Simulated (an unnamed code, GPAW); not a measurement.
## Screening of a field by 1T-GeClBr under honeycomb BP, AB

How does 1T-GeClBr under honeycomb BP, AB screen a perpendicular field?

Program: GPAW 26.7.0 and the unnamed code. Level of theory: unnamed-code plane waves; layer without images along its normal, relaxation of atoms and in-plane cell, with D3(BJ) dispersion; PAW set soft_1, in the first sound run; inputs show where later runs differ. Results are calculated unless marked as measured.

## 1. The structure

The cell holds 5 atoms: 1 Br, 1 Ge, 1 Cl, 1 P and 1 B. Cell: a = 3.187 Å, b = 3.187 Å, c = 21.834 Å, α = 90.0°, β = 90.0°, γ = 120.0°. Regions: layer 1: 1T-GeClBr, 3 atoms (1 Br, 1 Ge and 1 Cl); layer 2: honeycomb BP, 2 atoms (1 P and 1 B). Vacuum lies along c.

## 2. Relaxing the atoms

Forces are removed first; all later runs use this geometry.

input.yaml

```yaml
crystal:
  lattice:
    - [3.18682, 0.0, 0.0]
    - [-1.59341, 2.7598670773, 0.0]
    - [0.0, 0.0, 21.8344938975]
  atoms:
    - { symbol: Br, position: [0.6666666667, 0.3333333333, 0.3663927379] }
    - { symbol: Ge, position: [0.0, 0.0, 0.4348373933] }
    - { symbol: Cl, position: [0.3333333333, 0.6666666667, 0.4893401215] }
    - { symbol: P, position: [0.0, 0.0, 0.6336072621] }
    - { symbol: B, position: [0.6666666667, 0.3333333333, 0.6336072621] }
  periodic: [true, true, false]
kpoints:
  mp_grid: { grid: [12, 12, 1] }
hamiltonian:
  xc: pbe
  dispersion: d3bj
  pseudopotentials: { kind: paw, paw: { folder: soft_1 } }
scf:
  occupations: { method: fermi_dirac, width: 0.05 }
relax:
  f_tol: 0.01
  max_steps: 90
  cell: {}
```

Command:

```console
$ dft run input.yaml --threads 4 --pin off --max-ram 8192MiB --backend cpu --events-out ev --progress --plain --runs-dir out
```

Numbers of over 12 decimals in the logs are rounded to 6 here.

What it wrote:

```text
Warning: crystal.periodic: the lattice vector that does not repeat stood 0.000° off the slab's normal, 21.834 Å along it as the deck builds it. The run solves the slab on a vector along the normal, 35.469 Å long, with every atom where it was (on the deck's vector they left 16.00 Å outside them, and the widest stretch free of ions among them is 3.15 Å). A fractional position that the run reports is one of the run's ce [...]
crystal.periodic: the lattice vector that does not repeat stood 0.000° off the slab's normal, 21.834 Å along it as the deck builds it. The run solves the slab on a vector along the normal, 35.469 Å long, with every atom where it was (on the deck's vector they left 16.00 Å outside them, and the widest stretch free of ions among them is 3.15 Å). A fractional position that the run reports is one of the run's cell, which [...]
Engine: dft, aarch64-unknown-linux-gnu
Pseudopotentials: kind: paw
Pseudopotential: Br, paw, valence charge 7, recommended cutoff 420 eV (normal), soft_1/Br.paw
Pseudopotential: Ge, paw, valence charge 14, recommended cutoff 420 eV (normal), soft_1/Ge.paw
Pseudopotential: Cl, paw, valence charge 7, recommended cutoff 420 eV (normal), soft_1/Cl.paw
Pseudopotential: P, paw, valence charge 5, recommended cutoff 420 eV (normal), soft_1/P.paw
Pseudopotential: B, paw, valence charge 3, recommended cutoff 420 eV (normal), soft_1/B.paw
Functional definition: PBE
  parameter kappa = 0.804
  parameter beta = 0.066725
  exchange = pbe_x(kappa = kappa, mu = beta*pi^2/3)
  correlation = pbe_c(beta = beta)
Crystal: 5 atoms, lattice volume = 311.957 Å³
Basis set: ecut = 420 eV, 6143 PW (Γ), exchange–correlation on 48×48×480 points (8 copies of the dense FFT grid, shifted against one another)
Bands: 23, of which v1, the nominal top of the filled ones, is band 18 counted from 1 (17 counted from 0)
Symmetry: 6 space group operations
Space group: P3m1 (ITA 156), of the structure as read, at distance tolerance 6.8e-5 Å
k-points: 19 of 144 (time reversal used)
Non-local potential: Br, projectors of the file, l = 0: 2, l = 1: 2, l = 2: 2
Non-local potential: Ge, projectors of the file, l = 0: 2, l = 1: 2, l = 2: 3, l = 3: 1
Non-local potential: Cl, projectors of the file, l = 0: 2, l = 1: 2, l = 2: 1
Non-local potential: P, projectors of the file, l = 0: 2, l = 1: 2, l = 2: 1
Non-local potential: B, projectors of the file, l = 0: 2, l = 1: 2, l = 2: 1
PAW form: soft (Blöchl's): semilocal exchange-correlation on the pseudo side does not see the compensation charge
PAW one-centre angular grid: Br, 110 points (default); XC on 64 Gauss nodes
PAW one-centre angular grid: Ge, 590 points (default); XC on 64 Gauss nodes
PAW one-centre angular grid: Cl, 110 points (default); XC on 64 Gauss nodes
PAW one-centre angular grid: P, 110 points (default); XC on 64 Gauss nodes
PAW one-centre angular grid: B, 110 points (default); XC on 64 Gauss nodes
Initial wavefunctions: pseudopotential atomic-orbital guess
Functional: x = pbe(κ = 0.804, μ = 0.219515), c = pbe(β = 0.066725)
SCF iter   1: F=—  HF=-9069.238547 eV  |F-HF|=—  |Δ(HF+E_count)|=         —  Δρ=3.19e-2  dr2=2.47e1  ethr=3.10e-3  ⟨swp⟩=16.7  Hψ=4514  notcnv=0
preconditioner: auto → LDOS  [metal: Δε(μ)=0.081 eV  Ē_g=11.465 eV  σ=0.050 eV  W_gap=0.34  n_scr=20 (ndim 8)  ℏωp=10.6 eV  f_vac=0.714  D(μ)=1.78/eV (n_scr^D=10)  β→1.0]
SCF iter   2: F=—  HF=-9068.436121 eV  |F-HF|=—  |Δ(HF+E_count)|=   8.02e-1  Δρ=2.13e-2  dr2=3.89e0  ethr=3.10e-3  ⟨swp⟩=5.9  Hψ=1451  notcnv=0  defer=5
SCF iter   3: F=—  HF=-9067.699428 eV  |F-HF|=—  |Δ(HF+E_count)|=   7.37e-1  Δρ=8.07e-3  dr2=2.02e0  ethr=3.10e-3  ⟨swp⟩=5.1  Hψ=1212  notcnv=0  defer=1
SCF iter   4: F=—  HF=-9067.511224 eV  |F-HF|=—  |Δ(HF+E_count)|=   1.88e-1  Δρ=4.98e-3  dr2=6.04e-1  ethr=3.10e-3  ⟨swp⟩=4.7  Hψ=999  notcnv=0  defer=3
SCF iter   5: F=—  HF=-9067.420889 eV  |F-HF|=—  |Δ(HF+E_count)|=   9.03e-2  Δρ=3.27e-3  dr2=3.56e-1  ethr=1.68e-3  ⟨swp⟩=3.7  Hψ=824  notcnv=0  defer=6
SCF iter   6: F=—  HF=-9067.419811 eV  |F-HF|=—  |Δ(HF+E_count)|=   1.08e-3  Δρ=4.63e-3  dr2=1.58e0  ethr=9.88e-4  ⟨swp⟩=5.0  Hψ=1092  notcnv=0  defer=9  recentre
SCF iter   7: F=—  HF=-9067.370567 eV  |F-HF|=—  |Δ(HF+E_count)|=   4.92e-2  Δρ=8.17e-4  dr2=1.87e-2  ethr=9.88e-4  ⟨swp⟩=2.9  Hψ=697  notcnv=0  defer=10
SCF iter   8: F=—  HF=-9067.372822 eV  |F-HF|=—  |Δ(HF+E_count)|=   2.25e-3  Δρ=9.86e-4  dr2=6.22e-2  ethr=5.20e-5  ⟨swp⟩=3.7  Hψ=848  notcnv=0  defer=10
SCF iter   9: F=—  HF=-9067.374096 eV  |F-HF|=—  |Δ(HF+E_count)|=   1.27e-3  Δρ=7.94e-4  dr2=3.38e-2  ethr=5.20e-5  ⟨swp⟩=3.5  Hψ=827  notcnv=0  defer=10
SCF iter  10: F=—  HF=-9067.370960 eV  |F-HF|=—  |Δ(HF+E_count)|=   3.14e-3  Δρ=4.71e-4  dr2=1.39e-2  ethr=5.20e-5  ⟨swp⟩=1.7  Hψ=480  notcnv=0  defer=10
SCF iter  11: F=—  HF=-9067.369936 eV  |F-HF|=—  |Δ(HF+E_count)|=   1.02e-3  Δρ=1.59e-4  dr2=1.64e-3  ethr=3.85e-5  ⟨swp⟩=1.7  Hψ=491  notcnv=0  defer=10
SCF iter  12: F=—  HF=-9067.369872 eV  |F-HF|=—  |Δ(HF+E_count)|=   6.31e-5  Δρ=1.72e-5  dr2=6.66e-6  ethr=4.56e-6  ⟨swp⟩=2.1  Hψ=546  notcnv=0  defer=10
SCF iter  13: F=—  HF=-9067.369830 eV  |F-HF|=—  |Δ(HF+E_count)|=   4.24e-5  Δρ=2.14e-5  dr2=1.70e-5  ethr=1.85e-8  ⟨swp⟩=4.1  Hψ=1149  notcnv=0  defer=9
SCF iter  14: F=—  HF=-9067.369829 eV  |F-HF|=—  |Δ(HF+E_count)|=   1.02e-6  Δρ=7.88e-6  dr2=4.93e-7  ethr=1.85e-8  ⟨swp⟩=2.4  Hψ=611  notcnv=0  defer=9
SCF iter  15: F=—  HF=-9067.369829 eV  |F-HF|=—  |Δ(HF+E_count)|=   5.59e-8  Δρ=5.88e-6  dr2=1.59e-6  ethr=1.37e-9  ⟨swp⟩=3.2  Hψ=815  notcnv=0  defer=9
SCF iter  16: F=—  HF=-9067.369829 eV  |F-HF|=—  |Δ(HF+E_count)|=   4.86e-8  Δρ=3.29e-6  dr2=5.43e-7  ethr=1.37e-9  ⟨swp⟩=1.2  Hψ=461  notcnv=0  defer=9
SCF iter  17: F=-9067.369829 eV  HF=-9067.369829 eV  |F-HF|=8.88e-9  |Δ(HF+E_count)|=   1.55e-8  Δρ=6.96e-7  dr2=1.24e-8  ethr=2.78e-10  ⟨swp⟩=6.1  Hψ=2252  notcnv=0
SCF 1 converged in 17 iterations: F = -9067.369829 eV  dr2 = 1.24e-8
  greatest PAW one-centre occupation: 0.999 electrons in one spin orbital (limit 2), on the Ge atom at site 1 (counted from 0), in its partial waves of l = 2
relax step   1: F+E_penalty+E_count = -9067.36982903 eV  Δ(F+E_penalty+E_count) = +0.000e0 eV  max|allowed force component| = 6.430e0 eV/Å  Δτ_max = 0.0000 Å  P = +39.818 N/m  Ω = 311.957 Å³  fix = [c, alpha, beta]  reactions: c +0.000 N/m  (17 SCF iters, dr2 threshold 1.00e-7 eV, accepted)
Crystal: 5 atoms, lattice volume = 323.255 Å³
Basis set: ecut = 420 eV, 6431 PW (Γ), exchange–correlation on 48×48×480 points (8 copies of the dense FFT grid, shifted against one another)
[...]
SCF iter   8: F=-9070.904377 eV  HF=-9070.904377 eV  |F-HF|=1.39e-7  |Δ(HF+E_count)|=   1.15e-6  Δρ=8.29e-6  dr2=2.31e-7  ethr=1.39e-9  ⟨swp⟩=5.6  Hψ=2499  notcnv=0
SCF 3 converged in 8 iterations: F = -9070.904377 eV  dr2 = 2.31e-7
relax step   3: F+E_penalty+E_count = -9070.90437693 eV  Δ(F+E_penalty+E_count) = -1.176e0 eV  max|allowed force component| = 1.186e0 eV/Å  Δτ_max = 0.1980 Å  P = +9.286 N/m  Ω = 334.487 Å³  energy of the carried Pulay correction = -1.924e-3 eV  fix = [c, alpha, beta]  reactions: c +0.000 N/m  (8 SCF iters, dr2 threshold 5.00e-7 eV, accepted)
[... from here on, the SCF cycles and remarks between the steps are left out ...]
relax step   4: F+E_penalty+E_count = -9071.20349001 eV  Δ(F+E_penalty+E_count) = -2.991e-1 eV  max|allowed force component| = 3.428e-1 eV/Å  Δτ_max = 0.1938 Å  P = +3.499 N/m  Ω = 343.237 Å³  energy of the carried Pulay correction = -2.636e-3 eV  fix = [c, alpha, beta]  reactions: c +0.000 N/m  (8 SCF iters, dr2 threshold 5.00e-7 eV, accepted)
relax step   5: F+E_penalty+E_count = -9071.25511057 eV  Δ(F+E_penalty+E_count) = -5.162e-2 eV  max|allowed force component| = 1.478e-1 eV/Å  Δτ_max = 0.1966 Å  P = +1.466 N/m  Ω = 347.753 Å³  energy of the carried Pulay correction = -2.996e-3 eV  fix = [c, alpha, beta]  reactions: c +0.000 N/m  (8 SCF iters, dr2 threshold 5.00e-7 eV, accepted)
relax step   6: F+E_penalty+E_count = -9071.25818971 eV  Δ(F+E_penalty+E_count) = -3.079e-3 eV  max|allowed force component| = 1.638e-1 eV/Å  Δτ_max = 0.0452 Å  P = -0.372 N/m  Ω = 351.964 Å³  energy of the carried Pulay correction = -3.327e-3 eV  fix = [c, alpha, beta]  reactions: c -0.000 N/m  (7 SCF iters, dr2 threshold 5.00e-7 eV, accepted)
relax step   7: F+E_penalty+E_count = -9071.26110929 eV  Δ(F+E_penalty+E_count) = -2.920e-3 eV  max|allowed force component| = 1.669e-2 eV/Å  Δτ_max = 0.0389 Å  P = -0.010 N/m  Ω = 351.799 Å³  energy of the carried Pulay correction = -3.314e-3 eV  fix = [c, alpha, beta]  reactions: c -0.000 N/m  (7 SCF iters, dr2 threshold 5.00e-7 eV, accepted)
relax step   8: F+E_penalty+E_count = -9071.26112169 eV  Δ(F+E_penalty+E_count) = -1.240e-5 eV  max|allowed force component| = 3.215e-3 eV/Å  Δτ_max = 0.0013 Å  P = +0.002 N/m  Ω = 351.767 Å³  energy of the carried Pulay correction = -3.312e-3 eV  fix = [c, alpha, beta]  reactions: c +0.000 N/m  (5 SCF iters, dr2 threshold 1.74e-8 eV, accepted)
relax step   9: F+E_penalty+E_count = -9071.26514110 eV  Δ(F+E_penalty+E_count) = -4.019e-3 eV  max|allowed force component| = 2.776e-3 eV/Å  Δτ_max = 0.0000 Å  P = +0.052 N/m  Ω = 351.767 Å³  fix = [c, alpha, beta]  reactions: c +0.000 N/m  stress off target by 5.20e-2 N/m on what of the cell is left free  SCF on the basis re-selected at this cell (its energy is not comparable with the rows above)  (8 SCF iters)
relax step  10: F+E_penalty+E_count = -9071.26514303 eV  Δ(F+E_penalty+E_count) = -1.927e-6 eV  max|allowed force component| = 1.765e-4 eV/Å  Δτ_max = 0.0005 Å  P = +0.008 N/m  Ω = 351.935 Å³  energy of the carried Pulay correction = -7.340e-6 eV  fix = [c, alpha, beta]  reactions: c +0.000 N/m  (6 SCF iters, dr2 threshold 2.70e-9 eV, accepted)
iter 1 solved again at ethr=2.31e-6 eV; its pass at ethr=3.10e-3 eV (dr2=8.31e-4 eV) is discarded
SCF iter   1: F=—  HF=-9071.265165 eV  |F-HF|=—  |Δ(HF+E_count)|=         —  Δρ=3.61e-6  dr2=2.46e-8  ethr=2.31e-6  ⟨swp⟩=5.0  Hψ=5288  notcnv=0
eigensolver tolerance schedule: the retry pair's looser diagonalisation over-reported the residual by 33805.59 of it (diagonalisation noise at an unbounded share of the residual, at the tolerance the schedule requests for it); recorded, not acted on — ethr = c·dr2/N_el stays at c = 1.0e-1
preconditioner: auto → Resta (q_TF=auto, 1.866 Å⁻¹)  ε∞=2.1  [insulator: Δε(μ)=0.951 eV  Ē_g=9.545 eV  σ=0.050 eV  W_gap=1.00  n_scr=20 (ndim 8)  ℏωp=10.1 eV  f_vac=0.687  D(μ)=0.00/eV (n_scr^D=0)  ε∞_Penn≈2.1  vacuum switching on, ρ_ref=6.6e-3 e/Å³]
SCF iter   2: F=—  HF=-9071.265142 eV  |F-HF|=—  |Δ(HF+E_count)|=   2.32e-5  Δρ=2.46e-6  dr2=4.27e-8  ethr=6.83e-11  ⟨swp⟩=6.4  Hψ=1895  notcnv=0
SCF iter   3: F=—  HF=-9071.265145 eV  |F-HF|=—  |Δ(HF+E_count)|=   2.61e-6  Δρ=1.54e-6  dr2=6.67e-9  ethr=6.83e-11  ⟨swp⟩=2.0  Hψ=547  notcnv=0
SCF iter   4: F=—  HF=-9071.265147 eV  |F-HF|=—  |Δ(HF+E_count)|=   1.89e-6  Δρ=1.14e-6  dr2=4.19e-9  ethr=1.85e-11  ⟨swp⟩=2.2  Hψ=605  notcnv=0
SCF iter   5: F=—  HF=-9071.265149 eV  |F-HF|=—  |Δ(HF+E_count)|=   2.33e-6  Δρ=6.09e-7  dr2=7.17e-10  ethr=1.16e-11  ⟨swp⟩=2.3  Hψ=605  notcnv=0
SCF iter   6: F=—  HF=-9071.265151 eV  |F-HF|=—  |Δ(HF+E_count)|=   1.88e-6  Δρ=5.18e-8  dr2=2.06e-11  ethr=1.99e-12  ⟨swp⟩=3.5  Hψ=855  notcnv=0
SCF iter   7: F=-9071.265151 eV  HF=-9071.265151 eV  |F-HF|=1.13e-8  |Δ(HF+E_count)|=   1.69e-8  Δρ=3.22e-8  dr2=4.79e-12  ethr=1.00e-12  ⟨swp⟩=9.3  Hψ=2724  notcnv=0
SCF 11 converged in 7 iterations: F = -9071.265151 eV  dr2 = 4.79e-12
relax step  11: F+E_penalty+E_count = -9071.26515092 eV  Δ(F+E_penalty+E_count) = -7.893e-6 eV  max|allowed force component| = 1.761e-4 eV/Å  Δτ_max = 0.0000 Å  P = +0.008 N/m  Ω = 351.935 Å³  fix = [c, alpha, beta]  reactions: c +0.000 N/m  stress off target by 7.70e-3 N/m on what of the cell is left free  SCF on the basis re-selected at this cell (its energy is not comparable with the rows above)  (7 SCF iters)
basis re-selected at this cell: Δ(F+E_penalty+E_count) = -7.893e-6 eV, ΔP = +0.000 N/m vs the last step (what re-selecting the basis moved, of the pressure what is left beyond the Pulay correction that the steps carried, after the strain that the cell walked since its last selection, with what the two solves' SCF thresholds leave and, on support functions, any second-order correction that the steps lacked; it is no m [...]
SCF converged after 7 iterations
Free energy (F): -9071.265151 eV
Harris-Foulkes:  -9071.265151 eV  (|F-HF|=1.13e-8)
Internal energy: -9071.265149 eV  (E = F + TS)
E sigma→0 (E₀):  -9071.265150 eV
Entropy (-TS):   -0.000002 eV (-0.000 meV/atom)
Fermi energy:    -4.716607 eV
--- Per-component energies (eV) ---
  E_band       = -605.154700
  E_kinetic    = 489.541457
  E_local      = -74677.516122  (includes V_loc(G=0)·N_el)
  E_nonlocal   = 333.514563
  E_hartree    = 36964.622962
  E_xc         = -480.867726
  E_vxc        = -388.322298  (∫ρ·V_xc dr)
  E_paw        = -5612.177967  (= ΣΔE_a)
  E_vpaw       = -291.618495  (= ΣTr[D̂ρ^β])
  E_aug_tail   = 0.000128  (compensation charges beyond the density's cutoff)
  E_ewald      = 33912.642010
  E_disp       = -1.024454  (pairwise vdW)
  E_smearing   = -0.000002  (= −TS)
  E_closure    = 0.000000  (closes the sum)
  Σ components = -9071.265151   (vs F -9071.265151, Δ=0.00e0)
--- Forces (eV/Å), atoms counted from 1 ---
  atom   1  Br    -0.00000000     0.00000000    -0.00004389
  atom   2  Ge    -0.00000000     0.00000000     0.00015002
  atom   3  Cl     0.00000000    -0.00000000    -0.00017595
  atom   4  P     -0.00000000     0.00000000     0.00003403
  atom   5  B      0.00000000    -0.00000000     0.00003636
  max |Σ_I F_I| component: 5.68e-7 eV/Å
--- 2D stress c σ (N/m, compression-positive) ---
        0.007697       0.000000       0.000000
        0.000000       0.007697      -0.000000
        0.000000      -0.000000       0.000000
  P = ½ c Tr σ = 0.0077 N/m
--- Relaxed structure (9 steps of the walk, 9 accepted, 2 SCFs on fresh bases) ---
  F+E_penalty+E_count = -9071.26515092 eV   max|allowed force component| = 1.761e-4 eV/Å   (the final SCF, on the basis selected at the relaxed cell)
  cell:  # Å, volume = 351.9353 Å³
    - [3.384868, 0, 0]
    - [-1.692434, 2.931381, 0]
    - [0, 0, 35.468988]
  atoms:
    - { symbol: Br, position: [0.666667, 0.333333, 0.204375] }
    - { symbol: Ge, position: [-3.549356776380116e-17, -1.917672771090003e-17, 0.258487] }
    - { symbol: Cl, position: [0.333333, 0.666667, 0.307854] }
    - { symbol: P, position: [-3.0498733730738484e-17, -9.187059644774687e-18, 0.401853] }
    - { symbol: B, position: [0.666667, 0.333333, 0.401989] }
```

Elapsed: 46 s, on 4 threads of Arm Neoverse V1, shared host; peak memory 0.68 GiB.

Step by step:

| step | energy less that of the first step (eV) | largest force component (eV/Å) | volume (Å³) |
| --- | --- | --- | --- |
| 1 | 0.0000 | 6.4302 | 311.96 |
| 2 | -2.3590 | 3.9368 | 323.26 |
| 3 | -3.5345 | 1.1864 | 334.49 |
| 4 | -3.8337 | 0.3428 | 343.24 |
| 5 | -3.8853 | 0.1478 | 347.75 |
| 6 | -3.8884 | 0.1638 | 351.96 |
| 7 | -3.8913 | 0.0167 | 351.80 |
| 8 | -3.8913 | 0.0032 | 351.77 |
| 9* | -3.8953 | 0.0028 | 351.77 |
| 10 | -3.8953 | 0.0002 | 351.94 |
| 11* | -3.8953 | 0.0002 | 351.94 |

Relaxation steps marked * repeat the geometry before them on a plane-wave basis chosen anew for their cell, so energy and pressure can jump there.

Forces are held to the 6 operations that the run works with; a distortion that breaks them can't arise in this run.

| cell as run | before | after | change |
| --- | --- | --- | --- |
| a (Å) | 3.187 | 3.385 | +6.2 % |
| b (Å) | 3.187 | 3.385 | +6.2 % |

The atoms that moved most (Å, along periodic axes as changes of fractional coordinates times the final cell, across vacuum about the mean position):

| atom | dx | dy | dz | length |
| --- | --- | --- | --- | --- |
| Br1 | 0.000 | 0.000 | -0.751 | 0.751 |
| B5 | 0.000 | 0.000 | 0.424 | 0.424 |
| P4 | 0.000 | 0.000 | 0.419 | 0.419 |
| Ge2 | 0.000 | 0.000 | -0.326 | 0.326 |
| Cl3 | 0.000 | 0.000 | 0.235 | 0.235 |

The relaxed structure:

```xyz
5
Lattice="3.3849 0.0000 0.0000 -1.6924 2.9314 0.0000 0.0000 0.0000 35.4690" Properties=species:S:1:pos:R:3
Br    1.6924    0.9771    7.2490
Ge    0.0000    0.0000    9.1683
Cl    0.0000    1.9543   10.9193
P     0.0000    0.0000   14.2533
B     1.6924    0.9771   14.2581
```

This step gave:

```yaml
free_energy: -9071.2652 eV
gap_by_band_count: 0.9511 eV
symmetry_operations: 6
```

The relaxation lowered the energy of the cell by 3.90 eV.

[end of part 1 of 2]

[Logs are printed without paths, hosts, clocks, repeated set-up lines and the standing remarks that a program may print on its own settings, such as how far it seeks lower states.]

[Hosts, paths, dates, database ids (printed as entryN), source tags and the programs' standing remarks are cut or masked in the printed files.]
